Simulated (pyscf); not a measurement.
9 silicon, germanium or tin steps of one kind (four-centre exchange, closed-shell): barrier in eV, from the separated reactants or the lowest minimum found. Optimised with ωB97X-D3(BJ)/def2-SVP in PySCF. Functionals in def2-TZVP; the last column is ωB97M-D3(BJ)/def2-TZVP. Rows were drawn at random from the steps of this kind and element class whose saddle was verified and whose references are stable.

```
step                                                               PBE  B3LYP-D3(BJ)  r²SCAN  ωB97M-D3(BJ)
----------------------------------------------------------------  ----  ------------  ------  ------------
HO–SiH₂–SiH(OH)–F + H₂ -> HO–SiH₂–F + HO–SiH₃                     2.13          2.45    2.27          2.44
H₃Ge–SnH₃ + HF -> SnH₄ + F–GeH₃                                   1.54          1.78    1.68          1.86
H₂N–SiH₂–NH–SiH₂–NH₂ + SiH₄ → H₂N–SiH₂–NH–SiH₂–NH–SiH₃ + H₂       1.63          1.72    1.65          1.74
H₂N–Si(SiH₃)(SiH₃)–SiH₃ + NH₃ → H₂N–SiH₂–Si(NH₂)(SiH₃)–SiH₃ + H₂  1.69          1.87    1.77          1.87
HO–AsH₂ + SiH₄ → H₃Si–AsH₂ + H₂O                                  1.60          1.93    1.85          2.09
H₃C–CH₂–SiH₃ + H₂ → H₃C–CH₃ + SiH₄                                2.77          3.06    2.90          3.07
H₃Si–S–SiH₃ + HI → H₃Si–I + H₃Si–SH                                  …          0.88    0.92          1.01
F–Si(SiH₃)(SiH₃)–SiH₃ + H₂O → HO–SiH₂–Si(F)(SiH₃)–SiH₃ + H₂       1.41          1.61    1.47          1.58
H₂N–SiH₂–NH–SiH₂–NH₂ + HCl -> H₂N–SiH₂–NH–SiH(NH₂)–Cl + H₂           …          0.85    0.74          0.92
```

Question: Complete the blanks.

Answer: 
- H₃Si–S–SiH₃ + HI → H₃Si–I + H₃Si–SH, PBE: 0.87
- H₂N–SiH₂–NH–SiH₂–NH₂ + HCl -> H₂N–SiH₂–NH–SiH(NH₂)–Cl + H₂, PBE: 0.70

Differences from the last column (eV): PBE: mean -0.25, median -0.23, mean size 0.25, lower in 9 of 9; B3LYP-D3(BJ): mean -0.05, median -0.01, mean size 0.05, lower in 6 of 9; r²SCAN: mean -0.15, median -0.17, mean size 0.15, lower in 9 of 9. PBE is closest for row 3 (0.10 eV apart) and farthest for row 5 (0.49 eV). PBE, r²SCAN and M06-2X carry no added dispersion term. The last column is a level with limits of its own. Each barrier is that of the saddle found. Elements up to Kr have no core potential and no relativistic terms here. Elements past Kr carry the def2 core potentials, without spin-orbit coupling.
